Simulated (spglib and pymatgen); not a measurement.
Ca3Zn2(CuP2)2 in P-3m1

Space group P-3m1 (No. 164); a = 4.042 Å, b = 4.042 Å, c = 14.711 Å, α = 90.00°, β = 90.00°, γ = 120.00°

| atom | site | symmetry | x | y | z |
|---|---|---|---|---|---|
| Ca | 2c | 3m. | 0.0000 | 0.0000 | 0.2680 |
| Ca | 1a | -3m. | 0.0000 | 0.0000 | 0.0000 |
| Zn | 2d | 3m. | 0.3333 | 0.6667 | 0.4381 |
| Cu | 2d | 3m. | 0.6667 | 0.3333 | 0.1354 |
| P | 2d | 3m. | 0.3333 | 0.6667 | 0.1341 |
| P | 2d | 3m. | 0.6667 | 0.3333 | 0.3894 |

### Question
How many optical modes are there at Γ, of which symmetry, and which show in IR and Raman spectra?

### Answer
Point group -3m, 11 atoms in the primitive cell, 33 modes. Γ = 5A1g + 5Eg + 6A2u + 6Eu. Acoustic: A2u + Eu. IR active: 5A2u + 5Eu. Raman active: 5A1g + 5Eg. Silent: none. (Labels as in phonopy's character tables, standard setting.)

The structure is the DFT-relaxed one (GGA, GGA+U or r2SCAN) of Materials Project entry mp-569617. By spglib and pymatgen, symprec 0.01 Å.
